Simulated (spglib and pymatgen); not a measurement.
## Cs$_{3}$CrF$_{7}$: a form to analyse

```
CELL_PARAMETERS angstrom
      8.51846     0.00000     0.00000
      0.00000     8.51846     0.00000
      0.00000     0.00000     6.37515
ATOMIC_POSITIONS crystal
  Cs 0.19334 0.69334 0.50000
  Cs 0.80666 0.30666 0.50000
  Cs 0.30666 0.19334 0.50000
  Cs 0.69334 0.80666 0.50000
  Cs 0.50000 0.50000 0.00000
  Cs 0.00000 0.00000 0.00000
  Cr 0.50000 0.00000 0.00000
  Cr 0.00000 0.50000 0.00000
  F  0.34619 0.15381 0.00000
  F  0.65380 0.84620 0.00000
  F  0.84620 0.34619 0.00000
  F  0.15381 0.65380 0.00000
  F  0.89128 0.60872 0.21066
  F  0.10872 0.39128 0.78934
  F  0.39128 0.89128 0.21066
  F  0.60872 0.10872 0.78934
  F  0.10872 0.39128 0.21066
  F  0.89128 0.60872 0.78934
  F  0.60872 0.10872 0.21066
  F  0.39128 0.89128 0.78934
  F  0.00000 0.00000 0.50000
  F  0.50000 0.50000 0.50000
```

Q: Give it as an XYZ file.

A: 
```xyz
22
Lattice="8.5185 0.0000 0.0000 0.0000 8.5185 0.0000 0.0000 0.0000 6.3751" Properties=species:S:1:pos:R:3 pbc="T T T"
Cs     1.6470     5.9062     3.1876
Cs     6.8715     2.6123     3.1876
Cs     2.6123     1.6470     3.1876
Cs     5.9062     6.8715     3.1876
Cs     4.2592     4.2592     0.0000
Cs     0.0000     0.0000     0.0000
Cr     4.2592     0.0000     0.0000
Cr     0.0000     4.2592     0.0000
F      2.9490     1.3102     0.0000
F      5.5694     7.2083     0.0000
F      7.2083     2.9490     0.0000
F      1.3102     5.5694     0.0000
F      7.5923     5.1854     1.3430
F      0.9261     3.3331     5.0322
F      3.3331     7.5923     1.3430
F      5.1854     0.9261     5.0322
F      0.9261     3.3331     1.3430
F      7.5923     5.1854     5.0322
F      5.1854     0.9261     1.3430
F      3.3331     7.5923     5.0322
F      0.0000     0.0000     3.1876
F      4.2592     4.2592     3.1876
```

Coordinates from mp-614724 of the Materials Project (computed, not measured). (spglib and pymatgen; tolerance 0.01 Å.)
